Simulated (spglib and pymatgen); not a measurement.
**TiMnO3 in R3c**

Space group R3c, hexagonal axes (No. 161); a = 5.177 Å, b = 5.177 Å, c = 13.784 Å, α = 90.00°, β = 90.00°, γ = 120.00°

```tsv
atom	site	symmetry	x	y	z
Ti	6a	3.	0.0000	0.0000	0.4999
Mn	6a	3.	0.0000	0.0000	0.2206
O	18b	1	0.0096	0.3862	0.2710
```

Task: Expand the sites to the full conventional cell.

Result: 30 atoms, in fractional coordinates:

```json
[
 {"atom": "Ti", "x": "0.0000", "y": "0.0000", "z": "0.0000"},
 {"atom": "Ti", "x": "0.0000", "y": "0.0000", "z": "0.5000"},
 {"atom": "Ti", "x": "0.3333", "y": "0.6667", "z": "0.1667"},
 {"atom": "Ti", "x": "0.3333", "y": "0.6667", "z": "0.6667"},
 {"atom": "Ti", "x": "0.6667", "y": "0.3333", "z": "0.3333"},
 {"atom": "Ti", "x": "0.6667", "y": "0.3333", "z": "0.8333"},
 {"atom": "Mn", "x": "0.0000", "y": "0.0000", "z": "0.2206"},
 {"atom": "Mn", "x": "0.0000", "y": "0.0000", "z": "0.7206"},
 {"atom": "Mn", "x": "0.3333", "y": "0.6667", "z": "0.3873"},
 {"atom": "Mn", "x": "0.3333", "y": "0.6667", "z": "0.8873"},
 {"atom": "Mn", "x": "0.6667", "y": "0.3333", "z": "0.0539"},
 {"atom": "Mn", "x": "0.6667", "y": "0.3333", "z": "0.5539"},
 {"atom": "O", "x": "0.0096", "y": "0.3862", "z": "0.2710"},
 {"atom": "O", "x": "0.0096", "y": "0.6234", "z": "0.7710"},
 {"atom": "O", "x": "0.0433", "y": "0.3237", "z": "0.6043"},
 {"atom": "O", "x": "0.0433", "y": "0.7195", "z": "0.1043"},
 {"atom": "O", "x": "0.2805", "y": "0.3237", "z": "0.1043"},
 {"atom": "O", "x": "0.2805", "y": "0.9567", "z": "0.6043"},
 {"atom": "O", "x": "0.3429", "y": "0.0529", "z": "0.9377"},
 {"atom": "O", "x": "0.3429", "y": "0.2901", "z": "0.4377"},
 {"atom": "O", "x": "0.3766", "y": "0.3862", "z": "0.7710"},
 {"atom": "O", "x": "0.3766", "y": "0.9904", "z": "0.2710"},
 {"atom": "O", "x": "0.6138", "y": "0.6234", "z": "0.2710"},
 {"atom": "O", "x": "0.6138", "y": "0.9904", "z": "0.7710"},
 {"atom": "O", "x": "0.6763", "y": "0.7195", "z": "0.6043"},
 {"atom": "O", "x": "0.6763", "y": "0.9567", "z": "0.1043"},
 {"atom": "O", "x": "0.7099", "y": "0.0529", "z": "0.4377"},
 {"atom": "O", "x": "0.7099", "y": "0.6571", "z": "0.9377"},
 {"atom": "O", "x": "0.9471", "y": "0.2901", "z": "0.9377"},
 {"atom": "O", "x": "0.9471", "y": "0.6571", "z": "0.4377"}
]
```

Structure: Materials Project mp-19376, relaxed with DFT. Analysis: spglib and pymatgen, 0.01 Å.
